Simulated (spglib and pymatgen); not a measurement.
**Gd₂Fe₁₇C₃: one structure**

```yaml
crystal:
  lattice:
    - [4.33351, 2.50195, 4.15566]
    - [-4.33351, 2.50195, 4.15566]
    - [0.00000, -5.00391, 4.15566]
  atoms:
    - { symbol: Gd, position: [0.66101, 0.66101, 0.66101] }
    - { symbol: Gd, position: [0.33899, 0.33899, 0.33899] }
    - { symbol: Fe, position: [0.00000, 0.00000, 0.50000] }
    - { symbol: Fe, position: [0.50000, 0.00000, 0.00000] }
    - { symbol: Fe, position: [0.00000, 0.50000, 0.00000] }
    - { symbol: Fe, position: [0.28450, 0.71550, 0.00000] }
    - { symbol: Fe, position: [0.71550, 0.28450, 0.00000] }
    - { symbol: Fe, position: [0.00000, 0.28450, 0.71550] }
    - { symbol: Fe, position: [0.00000, 0.71550, 0.28450] }
    - { symbol: Fe, position: [0.71550, 0.00000, 0.28450] }
    - { symbol: Fe, position: [0.28450, 0.00000, 0.71550] }
    - { symbol: Fe, position: [0.34481, 0.34481, 0.85462] }
    - { symbol: Fe, position: [0.65518, 0.65519, 0.14538] }
    - { symbol: Fe, position: [0.85462, 0.34481, 0.34482] }
    - { symbol: Fe, position: [0.14538, 0.65519, 0.65519] }
    - { symbol: Fe, position: [0.34481, 0.85462, 0.34482] }
    - { symbol: Fe, position: [0.65518, 0.14538, 0.65519] }
    - { symbol: Fe, position: [0.90536, 0.90536, 0.90536] }
    - { symbol: Fe, position: [0.09464, 0.09464, 0.09464] }
    - { symbol: C, position: [0.50000, 0.50000, 0.00000] }
    - { symbol: C, position: [0.00000, 0.50000, 0.50000] }
    - { symbol: C, position: [0.50000, 0.00000, 0.50000] }
```

Q: Give the reciprocal lattice vectors (with 2π) and the volume of the Brillouin zone.

A: rows in 1/Å:
```
 0.7250   0.4186   0.5040
-0.7250   0.4186   0.5040
 0.0000  -0.8371   0.5040
```

Zone volume 0.9175 Å⁻³.

Q: How many irreducible k-points remain of a Γ-centred 7×7×7 mesh, with time reversal?

A: 44 of 343.

Q: Give a standard band path and its points in this reciprocal basis.

A: One answer among several that fit: the path of Hinuma et al. (seekpath, lattice type hR1): Γ–T, T–H_2, H_0–L, L–Γ, Γ–S_0, S_2–F, F–Γ.

```csv
point,k1,k2,k3
Γ,0.0000,0.0000,0.0000
T,0.5000,0.5000,0.5000
H_2,0.5917,0.4083,0.5000
H_0,0.5000,-0.4083,0.4083
L,0.5000,0.0000,0.0000
S_0,0.4542,-0.4542,0.0000
S_2,0.5458,0.0000,0.4542
F,0.5000,0.0000,0.5000
```

Coordinates from mp-1191346 of the Materials Project (computed, not measured). By spglib and pymatgen, symprec 0.01 Å.
